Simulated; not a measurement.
Trial structure: [Zr(OH)4]+ (intended: bonds 4 H–O, 4 O–Zr), flat 2D drawing taken as the geometry.

```xyz
9

Zr     0.0001     0.2629     0.0000
O      1.3366     1.5994     0.0000
H      2.2716     1.3488     0.0000
O     -1.3363    -1.0735     0.0000
H     -1.0867    -2.0048     0.0000
O     -1.3363     1.5994     0.0000
H     -2.2720     1.3486     0.0000
O      1.3366    -1.0735     0.0000
H      1.0863    -2.0074     0.0000
```
Charge +1, spin multiplicity 2.

Task: Where does a relaxation with PBE/def2-TZVP with def2 ECPs, unrestricted take it?

Result: After 11 energy evaluations the energy has fallen by 168.0 kJ/mol and the intended bonds are there. The end point (C2v): saddle of order 2, 129i, 48i cm⁻¹. The lowest imaginary mode moves mainly H5, H9, H7, H3. The symmetry of the start probably held the run here.
Displaced along the imaginary mode, the structure relaxes by a further 86.9 kJ/mol and now the bonds are those of the previous point (now against before: O–Zr 1.95 against 1.90/2.06 Å; sorted bond angles differing by up to 47°, perhaps another electronic state). The end point (D2d): minimum.

Final geometry:
Bonds (Å): Zr1–O2 1.949, Zr1–O4 1.949, Zr1–O6 1.949, Zr1–O8 1.949, O2–H3 0.972, O4–H5 0.972, O6–H7 0.972, O8–H9 0.972; angles (°): O2–Zr1–O4 115.1, O2–Zr1–O6 106.8, O2–Zr1–O8 106.7, O4–Zr1–O6 106.7, O4–Zr1–O8 106.6, O6–Zr1–O8 115.1, Zr1–O2–H3 174.3, Zr1–O4–H5 173.7, Zr1–O6–H7 174.3, Zr1–O8–H9 173.7.

At the end point <S²> = 0.76. Spin–orbit coupling is left out, which matters for heavy atoms. The multiplicity was held at 2; other spin states were not compared, and one may lie lower. Bonds are judged by distance (1.2 times the sum of covalent radii, 1.32 for bridging hydrogen, 1.5 where pieces are held stiffly; atoms across a flat four-ring of two O, N, S or halogen bridges, and doubly bridged s-block atoms, are not joined).
